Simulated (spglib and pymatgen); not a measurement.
# Yb2B6Ru: one structure

The cell below is in an arbitrary setting: basis, origin, orientation and order of atoms are not standard.

```yaml
crystal:
  lattice:
    - [9.03967, 0.00000, 3.70001]
    - [0.00000, -11.33363, 3.70001]
    - [0.00000, -11.33363, 0.00000]
  atoms:
    - { symbol: B, position: [0.01354, 0.39939, 0.18521] }
    - { symbol: B, position: [0.16294, 0.24999, 0.00391] }
    - { symbol: B, position: [0.35214, 0.06079, 0.57501] }
    - { symbol: B, position: [0.96614, 0.44679, 0.79291] }
    - { symbol: B, position: [0.92214, 0.49079, 0.59381] }
    - { symbol: B, position: [0.23374, 0.17919, 0.93021] }
    - { symbol: B, position: [0.70194, 0.71099, 0.89841] }
    - { symbol: B, position: [0.46614, 0.94679, 0.95511] }
    - { symbol: B, position: [0.42214, 0.99079, 0.06621] }
    - { symbol: B, position: [0.66294, 0.74999, 0.13771] }
    - { symbol: B, position: [0.77274, 0.64019, 0.11371] }
    - { symbol: B, position: [0.08354, 0.32939, 0.67641] }
    - { symbol: B, position: [0.73374, 0.67919, 0.35301] }
    - { symbol: B, position: [0.81404, 0.59889, 0.74781] }
    - { symbol: B, position: [0.12164, 0.29129, 0.55541] }
    - { symbol: B, position: [0.20194, 0.21099, 0.32121] }
    - { symbol: B, position: [0.51354, 0.89939, 0.65761] }
    - { symbol: B, position: [0.62164, 0.79129, 0.50361] }
    - { symbol: B, position: [0.85214, 0.56079, 0.94501] }
    - { symbol: B, position: [0.96954, 0.44339, 0.29631] }
    - { symbol: B, position: [0.31404, 0.09889, 0.69601] }
    - { symbol: B, position: [0.58354, 0.82939, 0.30641] }
    - { symbol: B, position: [0.46954, 0.94339, 0.45851] }
    - { symbol: B, position: [0.27274, 0.14019, 0.24751] }
    - { symbol: Ru, position: [0.07484, 0.83809, 0.30261] }
    - { symbol: Ru, position: [0.86084, 0.05209, 0.58861] }
    - { symbol: Ru, position: [0.57484, 0.33809, 0.66281] }
    - { symbol: Ru, position: [0.36084, 0.55209, 0.94881] }
    - { symbol: Yb, position: [0.66244, 0.25049, 0.20241] }
    - { symbol: Yb, position: [0.04564, 0.86729, 0.54011] }
    - { symbol: Yb, position: [0.77324, 0.13969, 0.04901] }
    - { symbol: Yb, position: [0.89004, 0.02289, 0.88451] }
    - { symbol: Yb, position: [0.16244, 0.75049, 0.93821] }
    - { symbol: Yb, position: [0.54564, 0.36729, 0.36691] }
    - { symbol: Yb, position: [0.27324, 0.63969, 0.31321] }
    - { symbol: Yb, position: [0.39004, 0.52289, 0.71131] }
```

**Question.** Determine the space group and list the independent atoms.

**Answer.** Orthorhombic, point group mmm, Pearson symbol oP36; the primitive cell holds 36 atoms. Sites, in one of the equivalent choices of origin:

Space group Pbam (No. 55); a = 9.040 Å, b = 11.334 Å, c = 3.700 Å, α = β = γ = 90.00°

```
atom  site  symmetry       x       y       z
----  ----  --------  ------  ------  ------
Yb      4g       ..m  0.3278  0.4134  0.0000
Yb      4g       ..m  0.4446  0.1321  0.0000
B       4h       ..m  0.0549  0.0669  0.5000
B       4h       ..m  0.2517  0.0811  0.5000
B       4h       ..m  0.2957  0.2362  0.5000
B       4h       ..m  0.1343  0.3150  0.5000
B       4h       ..m  0.4841  0.2886  0.5000
B       4h       ..m  0.0962  0.4741  0.5000
Ru      4g       ..m  0.1430  0.1801  0.0000
```

The structure is the DFT-relaxed one (GGA, GGA+U or r2SCAN) of Materials Project entry mp-1200067. By spglib and pymatgen, symprec 0.01 Å.
